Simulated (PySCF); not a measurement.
Gas-phase reaction: 2 GaCl2NH2 = 2 GaCl + N2 + 2 HCl + 2 H

Method: PySCF energies (xtb for GFN2) plus ideal-gas RRHO corrections (1 bar). † marks an energy on the PBE0/def2-TZVP geometry and frequencies; other levels use their own. MP2 freezes the core. 6-31G* has spherical d functions here. Open shells (unrestricted): H (multiplicity 2); the rest are closed-shell singlets. GFN2 has no spin-polarisation term. B3LYP is the form with VWN-RPA correlation. Ga: all electrons, no relativistic terms. GaCl2NH2: computed as isolated molecules; such fragments, hydroxides, amides, oligomers or adducts are transient or little studied in the gas. MP2 isn't extrapolated to the basis-set limit. Warning, point group unlike the PBE0 one: GaCl2NH2 (GFN2-xTB, PBE/def2-SVP).

```tsv
level	ΔH°(298 K), kJ
B3LYP/def2-TZVP†	…
GFN2-xTB	1037
HF/6-31G*	613
MP2/def2-SVP†	…
PBE/def2-SVP	771
```

Task: Fill in the missing entries.

Result: 
- B3LYP/def2-TZVP†, ΔH°(298 K), kJ: 730
- MP2/def2-SVP†, ΔH°(298 K), kJ: 789
